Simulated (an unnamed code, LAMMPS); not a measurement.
# Which site? a vacancy of K in glassy 35SiO2-35B2O3-15MgO-15K2O (mol %) (92 atoms), part 3 of 4

Aim: make a vacancy of K at several sites of glassy 35SiO2-35B2O3-15MgO-15K2O (mol %) (92 atoms), relax each, and compare their energies.

unnamed code; Kohn-Sham DFT, PBE, PAW (set soft_2), plane waves.

The cell: 9 Si, 18 B, 4 Mg, 8 K and 53 O. The quench rate of 20 K/ps far exceeds what a furnace or splat quench reaches. The network of bonds at the start is that of the classical potential that made the cell. Sampling is at Γ alone, for a cell whose shortest periodic width is 11 Å.

So far. Step 2 (Single point at the start): The r.m.s. force at the start is 0.98 eV/Å. Step 3 (Relaxation): The relaxation converged after 46 steps, 8.95 eV below its start, with a largest force component of 0.044 eV/Å.

### 4. Single point at the relaxed geometry

One more single point at the end of the walk gives the fuller output and checks the residual forces.

Input file input.yaml:

```yaml
crystal:
  lattice:
    - [10.55479, 0.0, 0.0]
    - [0.0, 10.55479, 0.0]
    - [0.0, 0.0, 10.55479]
  atoms:
    - { symbol: Si, position: [0.03778, 0.12748, 0.19196] }
    - { symbol: Si, position: [0.13566, 0.22338, 0.93658] }
    - { symbol: Si, position: [0.41864, 0.69198, 0.58304] }
    - { symbol: Si, position: [0.93085, 0.50105, 0.1085] }
    - { symbol: Si, position: [0.55278, 0.45398, 0.90105] }
    - { symbol: Si, position: [0.934, 0.61557, 0.83368] }
    [... 80 atom lines left out ...]
    - { symbol: O, position: [0.44658, 0.18047, 0.1053] }
    - { symbol: O, position: [0.42244, 0.76606, 0.71697] }
    - { symbol: O, position: [0.11016, 0.47603, 0.56566] }
    - { symbol: O, position: [0.63264, 0.57326, 0.96145] }
    - { symbol: O, position: [0.24899, 0.94294, 0.52595] }
    - { symbol: O, position: [0.20798, 0.63092, 0.98174] }
kpoints:
  mp_grid: { grid: [1, 1, 1] }
hamiltonian:
  xc: pbe
scf:
  occupations: { method: gaussian, width: 0.025 }
output:
  forces: true
  stress: true
  populations: true
  dos:
    method: { smearing: { sigma: 0.08 } }
    de: 0.1
    projected: { site_lists: { B: [B], K: [K], Mg: [Mg], O: [O], Si: [Si] } }
  eigenvalues: true
  write_density: true
  write_potential: true
  volumetric_format: npy
  elf: true
```

On the command line:

```console
> dft run input.yaml --threads 4 --pin off --max-ram 8192MiB --backend cpu --events-out ev --progress --plain --runs-dir out
```

Numbers of over 12 decimals in the logs are rounded to 6 here.

Log:

```text
[...]
Crystal: 92 atoms, lattice volume = 1175.842 Å³
Basis set: ecut = 420 eV, 22983 PW (Γ), exchange–correlation on 144×144×144 points (8 copies of the dense FFT grid, shifted against one another)
Bands: 352, of which v1, the nominal top of the filled ones, is band 260 counted from 1 (259 counted from 0)
Symmetry: 1 space group operations
[...]
k-points: 1
[...]
SCF iter   1: F=—  HF=-58691.563993 eV  |F-HF|=—  |Δ(HF+E_count)|=         —  Δρ=2.70e-3  dr2=8.25e-2  ethr=1.77e-3  ⟨swp⟩=6.0  Hψ=1542  notcnv=0  defer=72
[...]
SCF iter   9: F=-58691.569765 eV  HF=-58691.569765 eV  |F-HF|=1.27e-8  |Δ(HF+E_count)|=   2.70e-8  Δρ=2.22e-6  dr2=6.40e-8  ethr=1.92e-11  ⟨swp⟩=19.0  Hψ=3377  notcnv=0
SCF 1 converged in 9 iterations: F = -58691.569765 eV  dr2 = 6.40e-8
[...]
SCF converged after 9 iterations
Free energy (F): -58691.569765 eV
[...]
Internal energy: -58691.569765 eV  (E = F + TS)
E sigma→0 (E₀):  -58691.569765 eV
Fermi energy:    5.673321 eV
[...]
--- Forces (eV/Å), atoms counted from 1 ---
  atom   1  Si    -0.02264178     0.00608990     0.01146324
  atom   2  Si     0.00321901    -0.00432891    -0.01625895
  atom   3  Si    -0.01436465    -0.00497886    -0.02150723
  atom   4  Si     0.00659861    -0.00543499     0.00563651
  atom   5  Si    -0.00439427     0.00178503     0.00921965
  atom   6  Si     0.01181975    -0.01317211    -0.00279127
  atom   7  Si    -0.00346525    -0.01393275    -0.01013514
  atom   8  Si    -0.00934319     0.00944828    -0.01645429
  atom   9  Si    -0.01384318     0.00087553    -0.00354607
  atom  10  B      0.00646140    -0.00890093     0.00397989
  atom  11  B     -0.00746477    -0.02689859     0.00548222
  atom  12  B     -0.01445405    -0.00517543    -0.00616845
  atom  13  B     -0.00489989     0.01218658     0.00320141
  atom  14  B      0.03335644     0.02836553     0.01894978
[...]
atom  91  O     -0.01029583    -0.01548563     0.01160287
  atom  92  O      0.00439547    -0.00001161     0.00199685
  max |Σ_I F_I| component: 2.63e-5 eV/Å
--- Stress (GPa, compression-positive) ---
       -0.195920      -0.215052       0.628601
       -0.215053       1.435375       0.284283
        0.628587       0.284286       1.683526
  P = ⅓ Tr σ = 0.9743 GPa (9.743 kbar)
--- Band table (eV) ---
[...]
--- Löwdin populations: 92 sites ---
  site symbol       q [e]
     0     Si      2.3068
     1     Si      2.2601
     2     Si      2.3610
[...]
91      O      6.6557
  spilling = 0.009192 (of n_electrons = 520.000000)
```

Elapsed: 16 s, on 4 threads of Arm Neoverse V2, shared host; peak memory 1.4 GiB; 60 s of CPU time.

The run gave:

```
free energy                                      : -58691.5698 eV
free energy per atom                             : -637.9518 eV/atom
SCF cycles                                       : 9
pressure                                         : 0.9743 GPa
r.m.s. force component                           : 0.00897 eV/Å
longest force                                    : 0.04771 eV/Å
Fermi energy                                     : 5.673 eV
gap (highest filled to lowest empty level) : 3.722 eV
spilling of the projection                       : 0.009192
```

Löwdin charges by element and coordination (they lack the spilled electrons, 0.052 e an atom on average):

```csv
element,coordination,atoms,mean charge (e),spread,least,most
B,all,18,0.570,0.0344,0.511,0.621
B,3,12,0.572,0.037,0.511,0.621
B,4,6,0.567,0.028,0.529,0.602
K,all,8,0.879,0.0103,0.863,0.895
K,6,3,0.878,0.0123,0.863,0.893
K,7,4,0.880,0.0098,0.870,0.895
K,10,1,0.876,0,0.876,0.876
Mg,all,4,1.66,0.0045,1.65,1.66
Mg,4,1,1.65,0,1.65,1.65
Mg,5,1,1.66,0,1.66,1.66
Mg,6,2,1.66,0.0032,1.66,1.66
O,all,53,-0.653,0.146,-1.00,-0.424
O,2,7,-0.651,0.127,-0.789,-0.434
O,3,25,-0.642,0.150,-1.00,-0.429
O,4,21,-0.666,0.147,-0.898,-0.424
Si,all,9,1.72,0.0408,1.64,1.78
```

States in the cell by windows of 1 eV, zero at the Fermi level; the larger projections on atomic orbitals stand beside the total:

```csv
from (eV),to (eV),total,O p,B p
-10,-9,22.2,15.6,3.0
-9,-8,26.2,18.8,3.9
-8,-7,20.7,15.1,3.1
-7,-6,29.8,22.9,3.5
-6,-5,44.6,37.7,2.6
-5,-4,56.9,52.0,1.4
-4,-3,57.1,54.3,0.7
-3,-2,29.9,28.6,0.3
-2,-1,2.0,1.9,0.0
-1,1,0.0,0.0,0.0
1,2,2.0,0.0,0.0
2,3,0.1,0.0,0.0
3,4,14.6,1.6,3.9
4,5,30.6,4.1,9.6
```

The curve was stored every 0.10 eV, coarse against its broadening of 0.08 eV, so these counts are rough.

Between -26 and -10 eV lie 183 more states.

The stored curve holds about 472 of the 520 electrons; the rest, give or take the few that broadening carries across the Fermi level, lie in deeper levels below its range.

The levels nearest the highest filled one (over half full), pooled over k-points and spins:

```csv
level less the highest filled one (eV),occupation
-0.651,2
-0.606,2
-0.506,2
-0.410,2
-0.396,2
0,2
3.72,0
4.97,0
5.12,0
5.23,0
5.49,0
5.63,0
```

Electrostatic potential energy in the ac plane at fractional y = 0.489, with atoms of Si and B and Mg and O within 0.2 Å of it. With pseudopotentials it is smooth inside the atoms' cores, unlike the true potential.

Ten even steps from '0' (-50 eV) to '9' (10 eV), each cell a mean:
```
999998644787678756789999997324
999986100452036311589999998435
999986100352136300479999999888
999997533687688644689999999999
999998678899999887789999999999
999996479999999984369999999999
999997678999999985469999999658
899986325899999985347999998557
578774003899999972005899999853
043135436899999984126899999720
252026888999999998787799999741
787568887889999999999888886346
999998742478999999999876685348
999998500058999999999865688789
999998620268768999999756899999
999999876787324899999767999999
999999888998425899999999999999
999986789986447999999999999999
976652366674016999999999999889
621253452136457999999999987546
521378862148889999999999973001
677899997789999999999999972001
799999999999999999999999986324
999999888999999988999999998657
```
Columns run along a (10.6 Å; values clipped at the 3rd and 97th percentile), rows up along c (10.6 Å). Atoms in or near the plane, at fractional coordinates: Si at (0.93, 0.11), Si at (0.25, 0.90), B at (0.23, 0.64), B at (0.62, 0.63), B at (0.98, 0.59), Mg at (0.28, 0.42), O at (0.07, 0.16), O at (0.30, 0.16), O at (0.40, 0.91), O at (0.11, 0.57).

Valence density in the ac plane at fractional y = 0.489, with atoms of Si and B and Mg and O within 0.2 Å of it. It is the smooth field of the valence electrons, not physical close to the nuclei.

Ten steps, logarithmic in the rise over the least value, from '_' (0 e/Å³) to '@' (24 e/Å³), each cell a mean:
```
::________..........::====--::....::::::..________..--++**++
::______......__..::==**##++--::..::::::..________..--++**==
..______......__..::==****++--::....::....__________..::--::
________..::::::....::--==--::....::::..______________....__
________::--==--::..__......__..::----::..______________..__
________::======::____________..--++++==::__________..::::..
..______::--==--::..__________..::==++==::________..::====--
::..__....::--::::....__________..------::________..::====--
::::::------::::::::....________..::::::::..________..------
::==++**++==::::::::....______....::::------..______..::::::
--==**##**==::........__________....::::----::..__..::------
::::==++==::........________________....::::::....::==++++--
..__..........==**++..__________________....::::::::==++++--
____________--%%@@%%--........__________..::----::::------::
____________::**%%**::::--==--::________::--====::........__
______________..::....--++**++--..______::--==--::__________
__________......____..--++**++::..______..::::....__________
__....................::--==--..____________________________
::--====--::::--====----::::::..__________________________..
==**##**==::--==****++--::::::....________________........::
==****++--::::==****++--..........______________..........::
::--==--..__..::--==::..__________________________......__..
......__________....______________________________....::::::
..____________________......______........________..::====--
```
Columns run along a (10.6 Å), rows up along c (10.6 Å). Atoms in or near the plane, at fractional coordinates: Si at (0.93, 0.11), Si at (0.25, 0.90), B at (0.23, 0.64), B at (0.62, 0.63), B at (0.98, 0.59), Mg at (0.28, 0.42), O at (0.07, 0.16), O at (0.30, 0.16), O at (0.40, 0.91), O at (0.11, 0.57).

Between filled and empty levels lie 3.72 eV (at Γ alone); a semilocal functional tends to put such gaps too low. In a disordered cell it changes from sample to sample, and tail or defect levels can set it. Mean Löwdin charges: B +0.57, K +0.88, Mg +1.66, O -0.65, Si +1.72 e (they miss 0.92 % of the electrons, so they add up to more than the cell's charge).

(Part 3 of 4 ends here.)

[Logs are printed without paths, hosts, clocks, repeated set-up lines and the standing remarks that a program may print on its own settings, such as how far it seeks lower states.]

[Hosts, paths, dates, database ids (printed as entryN), source tags and the programs' standing remarks are cut or masked in the printed files.]
